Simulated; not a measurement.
Dissociation curve of Ga2, triplet.

Computed with: CASSCF(6,8)/cc-pVTZ.

The active space was taken from AVAS on the full valence shells. The lowest solution found at each distance is kept, so the active orbitals can change their character along the curve. Natural occupation numbers of the active orbitals:

```json
[
 {"R / Å": "2.54", "occupations": "1.96 1.87 0.98 0.98 0.10 0.05 0.05 0.02"},
 {"R / Å": "2.62", "occupations": "1.96 1.90 1.00 0.99 0.05 0.04 0.04 0.03"},
 {"R / Å": "2.70", "occupations": "1.96 1.90 1.00 0.98 0.04 0.04 0.04 0.03"},
 {"R / Å": "2.74", "occupations": "1.96 1.90 1.00 0.98 0.04 0.04 0.04 0.03"},
 {"R / Å": "2.92", "occupations": "1.95 1.91 0.99 0.98 0.05 0.04 0.04 0.04"},
 {"R / Å": "3.00", "occupations": "1.95 1.91 0.99 0.98 0.05 0.04 0.04 0.04"},
 {"R / Å": "3.07", "occupations": "1.95 1.91 0.99 0.98 0.05 0.04 0.04 0.04"},
 {"R / Å": "3.38", "occupations": "1.95 1.92 0.97 0.96 0.07 0.06 0.04 0.04"},
 {"R / Å": "3.71", "occupations": "1.94 1.92 0.93 0.93 0.10 0.09 0.04 0.04"},
 {"R / Å": "4.05", "occupations": "1.94 1.93 0.88 0.88 0.15 0.14 0.04 0.04"}
]
```

The scan ran from 2.17 to 7.96 Å; beyond the distances shown full CI changes its symmetry label.
